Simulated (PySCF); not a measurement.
Ge2H5, SMILES [GeH2][GeH3] (connectivity only; charge and spin as stated), charge +1, multiplicity 1.

Coordinates come from a ωB97X-D3(BJ)/def2-TZVP optimisation. The multiplicity is an assumed one; other spin states were not compared. The isomer is the one that the SMILES or the coordinates give; other isomers of the formula were not compared.

Calculation: PySCF with ωB97X-D3(BJ)/def2-TZVP.

Frequencies are harmonic and unscaled.

Computed vibrational spectrum:
```json
[
 {"mode": "1", "ν (cm⁻¹)": "34", "IR (km/mol)": "0.0", "moving atoms (share of kinetic energy)": "H 100 %"},
 {"mode": "2", "ν (cm⁻¹)": "249", "IR (km/mol)": "0.8", "moving atoms (share of kinetic energy)": "Ge 95 %"},
 {"mode": "3", "ν (cm⁻¹)": "341", "IR (km/mol)": "5.7", "moving atoms (share of kinetic energy)": "H 99 %"},
 {"mode": "4", "ν (cm⁻¹)": "370", "IR (km/mol)": "9.8", "moving atoms (share of kinetic energy)": "H 96 %"},
 {"mode": "5", "ν (cm⁻¹)": "558", "IR (km/mol)": "0.6", "moving atoms (share of kinetic energy)": "H 93 %"},
 {"mode": "6", "ν (cm⁻¹)": "630", "IR (km/mol)": "0.8", "moving atoms (share of kinetic energy)": "H 93 %"},
 {"mode": "7", "ν (cm⁻¹)": "766", "IR (km/mol)": "251.6", "moving atoms (share of kinetic energy)": "H 97 %"},
 {"mode": "8", "ν (cm⁻¹)": "871", "IR (km/mol)": "22.5", "moving atoms (share of kinetic energy)": "H 99 %"},
 {"mode": "9", "ν (cm⁻¹)": "876", "IR (km/mol)": "25.8", "moving atoms (share of kinetic energy)": "H 99 %"},
 {"mode": "10", "ν (cm⁻¹)": "907", "IR (km/mol)": "50.8", "moving atoms (share of kinetic energy)": "H 98 %"},
 {"mode": "11", "ν (cm⁻¹)": "2218", "IR (km/mol)": "26.2", "moving atoms (share of kinetic energy)": "H 99 %"},
 {"mode": "12", "ν (cm⁻¹)": "2224", "IR (km/mol)": "5.8", "moving atoms (share of kinetic energy)": "H 99 %"},
 {"mode": "13", "ν (cm⁻¹)": "2243", "IR (km/mol)": "11.8", "moving atoms (share of kinetic energy)": "H 98 %"},
 {"mode": "14", "ν (cm⁻¹)": "2254", "IR (km/mol)": "12.2", "moving atoms (share of kinetic energy)": "H 99 %"},
 {"mode": "15", "ν (cm⁻¹)": "2269", "IR (km/mol)": "22.4", "moving atoms (share of kinetic energy)": "H 98 %"}
]
```
